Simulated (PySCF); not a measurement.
Gas-phase reaction: 2 SnCl₄ + 2 ClO → Sn₂O₂ + 5 Cl₂

Method: PySCF energies (xtb for GFN2) plus ideal-gas RRHO corrections (1 bar). † marks an energy on the PBE0/def2-TZVP geometry and frequencies; other levels use their own. Open shells (unrestricted): ClO (multiplicity 2, electronic degeneracy 4); the rest are closed-shell singlets. GFN2 has no spin-polarisation term. Spin-orbit splitting is ignored; it lowers the true energy and changes the entropy of ClO. Sn: scalar-relativistic def2 core potential, no spin-orbit coupling. Sn₂O₂: computed as isolated molecules; such fragments, hydroxides, amides, oligomers or adducts are transient or little studied in the gas. The harmonic model lacks anharmonicity and excited electronic states, which grow with temperature; levels with a mode under 35 cm⁻¹ are left out. Soft modes under 120 cm⁻¹ make the harmonic entropy rough for SnCl₄.

```csv
level,"ΔE electronic, kJ","ΔH°(298 K), kJ","ΔS°(298 K), J/K","ΔG°(800 K), kJ"
BLYP/def2-TZVP†,442,437,238,253
GFN2-xTB,111,104,225,-70
M06-2X/def2-TZVP†,582,576,238,392
PBE/def2-TZVP†,497,492,238,308
r2SCAN/def2-TZVP†,607,601,238,417
LDA/def2-TZVP†,495,489,238,305
ωB97M-V/def2-TZVP†,556,551,238,366
ωB97X-V/def2-TZVP†,595,589,238,405
```
ΔH° is lowest at GFN2-xTB and highest at r2SCAN/def2-TZVP†. No reference value is set beside these.
